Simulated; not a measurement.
Input (r2SCAN/def2-TZVP):

Input for the program:
```yaml
crystal:
  periodic: [false, false, false]
  atoms:
    - {symbol: Au, position_ang: [0.13394833, 0.00472468, -1.68256168]}
    - {symbol: Au, position_ang: [1.24655215, 0.00104088, 0.71139564]}
    - {symbol: Au, position_ang: [-1.38050048, -0.00576556, 0.97116604]}
basis:
  gaussian:
    orbitals: def2-TZVP
hamiltonian:
  xc: {name: r2SCAN}
magnetization: {spin_polarized: true, initial_magnetization: 1}
relax: {f_tol: 0.003, max_steps: 100}
```

End of the output:

```
mean field: 0.55 GiB planned
mean field evaluation 96: about -11086.1055 eV, gradient 1.2e-5 eV
mean field -11086.10551856 eV, -407.4068633749 hartree, gradient 1.0e-5 eV, S^2 0.758250; 0 other end points of the search recorded, 0 dependent functions left out
the calculation of the forces begins
reference -11086.10553830 eV, -407.4068641004 hartree; 29, 28 occupied and 91, 92 virtual orbitals, 1074 factors
relax step   3: F+E_penalty+E_count = -11086.10551856 eV  Δ(F+E_penalty+E_count) = -1.107e-2 eV  max|allowed force component| = 1.186e-1 eV/Å  Δτ_max = 0.0275 Å  (40 SCF iters, accepted)
these checks for a lower state are left out or cut short: starts, cluster_reference, orbital_swaps, neighbouring_geometries, increment
integrals: 0.06 GiB planned
1074 factors; their error is unknown
mean field: 0.55 GiB planned
mean field -11086.10826576 eV, -407.4069643326 hartree, gradient 9.4e-6 eV, S^2 0.758364; 0 other end points of the search recorded, 0 dependent functions left out
the calculation of the forces begins
reference -11086.10828549 eV, -407.4069650575 hartree; 29, 28 occupied and 91, 92 virtual orbitals, 1074 factors
relax step   4: F+E_penalty+E_count = -11086.10826576 eV  Δ(F+E_penalty+E_count) = -2.747e-3 eV  max|allowed force component| = 4.897e-2 eV/Å  Δτ_max = 0.0412 Å  (43 SCF iters, accepted)
these checks for a lower state are left out or cut short: starts, cluster_reference, orbital_swaps, neighbouring_geometries, increment
integrals: 0.06 GiB planned
1074 factors; their error is unknown
mean field: 0.55 GiB planned
mean field -11086.10890131 eV, -407.4069876888 hartree, gradient 3.5e-6 eV, S^2 0.758353; 0 other end points of the search recorded, 0 dependent functions left out
the calculation of the forces begins
reference -11086.10892105 eV, -407.4069884141 hartree; 29, 28 occupied and 91, 92 virtual orbitals, 1074 factors
relax step   5: F+E_penalty+E_count = -11086.10890131 eV  Δ(F+E_penalty+E_count) = -6.356e-4 eV  max|allowed force component| = 6.904e-3 eV/Å  Δτ_max = 0.0135 Å  (46 SCF iters, accepted)
these checks for a lower state are left out or cut short: starts, cluster_reference, orbital_swaps, neighbouring_geometries, increment
integrals: 0.06 GiB planned
1074 factors; their error is unknown
mean field: 0.55 GiB planned
mean field evaluation 128: about -11086.1200 eV, gradient 8.1e-5 eV
mean field -11086.10890738 eV, -407.4069879115 hartree, gradient 3.4e-6 eV, S^2 0.758351; 0 other end points of the search recorded, 0 dependent functions left out
the calculation of the forces begins
reference -11086.10892711 eV, -407.4069886368 hartree; 29, 28 occupied and 91, 92 virtual orbitals, 1074 factors
relax step   6: F+E_penalty+E_count = -11086.10890738 eV  Δ(F+E_penalty+E_count) = -6.061e-6 eV  max|allowed force component| = 4.663e-4 eV/Å  Δτ_max = 0.0010 Å  (44 SCF iters, accepted)
integrals: 0.06 GiB planned
1074 factors; their error is unknown
mean field: 0.55 GiB planned
mean field evaluation 160: about -11086.1089 eV, gradient 1.1e-5 eV
mean field evaluation 192: about -11083.4879 eV, gradient 1.1e1 eV
mean field evaluation 224: about -11082.8466 eV, gradient 7.0e-1 eV
mean field -11086.10890738 eV, -407.4069879115 hartree, gradient 3.4e-6 eV, S^2 0.758351; 12 other end points of the search recorded, 0 dependent functions left out
the calculation of the forces begins
reference -11086.10892711 eV, -407.4069886368 hartree; 29, 28 occupied and 91, 92 virtual orbitals, 1074 factors
Total energy: -11086.10892711 eV, -407.4069886368 hartree
Atom 0 at     0.067291     0.004311    -1.583977 Å, force    -0.000263    -0.000000    -0.000080 eV/Å
Atom 1 at     1.262237     0.001054     0.720347 Å, force     0.000466     0.000000     0.000266 eV/Å
Atom 2 at    -1.329528    -0.005365     0.863630 Å, force    -0.000203     0.000000    -0.000186 eV/Å
Dipole moment:     0.198500     0.000166     0.113282 e Å
```

The spin state was set by rule; other spins were not relaxed.
